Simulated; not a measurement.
Input:

Input for the program:
```yaml
crystal:
  periodic: [false, false, false]
  atoms:
    - {symbol: C, position_ang: [1.77266107, -0.37781212, -0.49450895]}
    - {symbol: C, position_ang: [0.75415030, 0.13518868, 0.14209872]}
    - {symbol: C, position_ang: [-0.63467885, 0.52320556, -0.14689305]}
    - {symbol: O, position_ang: [-1.59865302, -0.16560758, 0.63956197]}
    - {symbol: H, position_ang: [1.70582914, -0.64171866, -1.55330630]}
    - {symbol: H, position_ang: [2.72839307, -0.56327827, -0.01555826]}
    - {symbol: H, position_ang: [-0.82259592, 0.36711080, -1.22491929]}
    - {symbol: H, position_ang: [-0.78728566, 1.58516023, 0.05564792]}
    - {symbol: H, position_ang: [-1.38791152, -1.10590630, 0.61745988]}
basis:
  gaussian:
    orbitals: def2-TZVPD
hamiltonian:
  xc: {name: B2GP-PLYP}
magnetization: {spin_polarized: true, initial_magnetization: 1}
correlation: {electrons: outside_noble_gas}
```

Problem. Predict the final energy.

Solution. -192.31231 Eh (B2GP-PLYP/def2-TZVPD). The basis has 196 functions.

It need not be the lowest isomer of its formula.
